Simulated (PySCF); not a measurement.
C₇H₁₁O₂, doublet, at a GFN2-xTB geometry. Base run: M062X/STO-3G in PySCF.

Input for PySCF:
```python
from pyscf import gto, scf, dft

mol = gto.M(
    atom='''
C    -2.169521   -0.963712    0.075695
C    -1.254400    0.272222    0.182964
C    -1.543277    1.003343    1.508990
C    -1.582991    1.219109   -0.972531
C     0.185263   -0.165185    0.153116
O     0.639580   -1.021800    1.136986
C     1.134834    0.216234   -0.804532
C     2.399378   -0.179818   -0.823371
O     3.523179   -0.503356   -0.879609
H    -3.213380   -0.659103    0.098428
H    -1.981305   -1.488506   -0.858196
H    -2.005723   -1.661060    0.895432
H    -0.906930    1.880847    1.598645
H    -1.363688    0.364463    2.371981
H    -2.582271    1.323462    1.540239
H    -1.423684    0.732503   -1.931595
H    -0.975879    2.119554   -0.921868
H    -2.628438    1.513992   -0.914158
H    -0.083618   -1.220813    1.740401
H     0.847123    0.882749   -1.600307
''',
    basis='sto-3g',
    charge=0,
    spin=1,
    verbose=4,
)

mf = dft.UKS(mol)
mf.xc = 'm062x'
mf.kernel()
mf.analyze()
```

Variants of this job, named by their change:

```
change                                                                            ΔE vs base (µEh)  SCF cycles  <S^2>                outcome
--------------------------------------------------------------------------------  ----------------  ----------  -----  ---------------------
base                                                                                           0.0          13  0.780              converged
init_guess = sap                                                                               0.0          25  0.780              converged
solver = newton; init_guess = 1e                                                                 -           -      -  cut at the time limit
conv_tol = 1e-7                                                                                0.0          11  0.780              converged
init_guess = atom                                                                              0.0          13  0.780              converged
level_shift = 0.3 (with mf.max_cycle = 100)                                                    0.0          17  0.780              converged
init_guess = huckel                                                                            0.0          19  0.780              converged
level_shift = 0.1 (with mf.max_cycle = 100)                                                    0.0          14  0.780              converged
diis = off; damp = 0.6 (with mf.diis_start_cycle = 200; with mf.max_cycle = 150)               0.0          39  0.780              converged
conv_tol = 1e-6                                                                                0.1           9  0.779              converged
conv_tol_grad = 1e-3                                                                           0.0          13  0.780              converged
diis_space = 20                                                                                0.0          13  0.780              converged
diis = off; damp = 0.3 (with mf.diis_start_cycle = 200; with mf.max_cycle = 150)               0.0          42  0.780              converged
```

Open shells are given as the SCF converged; they aren't shown to be the lowest states, and a large step between rows can be another state.
